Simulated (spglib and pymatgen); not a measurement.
The cell below is in an arbitrary setting: basis, origin, orientation and order of atoms are not standard.

```xyz
9
Lattice="0.0000 -4.1957 -4.1957 4.1957 4.1957 0.0000 0.0000 -4.1957 4.1957" Properties=species:S:1:pos:R:3 pbc="T T T"
F      0.6382    -0.9183    -0.1902
F      0.6382    -2.6214     1.5129
F      3.1308     1.5743    -0.1902
F      2.3413    -2.6214    -0.1902
F      0.6382    -4.3245    -0.1902
F      0.6382    -2.6214    -1.8934
Si     0.6382    -2.6214    -0.1902
Tl     2.7361    -0.5236     1.9076
Tl     2.7361    -0.5236    -2.2881
```

Q: Reduce this cell to its standard setting and name the space group.

A: Cubic, point group m-3m, Pearson symbol cF36; the primitive cell holds 9 atoms. Sites, in one of the equivalent choices of origin:

Space group Fm-3m (No. 225); a = b = c = 8.391 Å, α = β = γ = 90.00°

```csv
atom,site,symmetry,x,y,z
Tl,8c,-43m,0.2500,0.2500,0.2500
Si,4a,m-3m,0.0000,0.0000,0.0000
F,24e,4m.m,0.0000,0.0000,0.2030
```

Structure: Materials Project mp-5033, relaxed with DFT. Analysis: spglib and pymatgen, 0.01 Å.
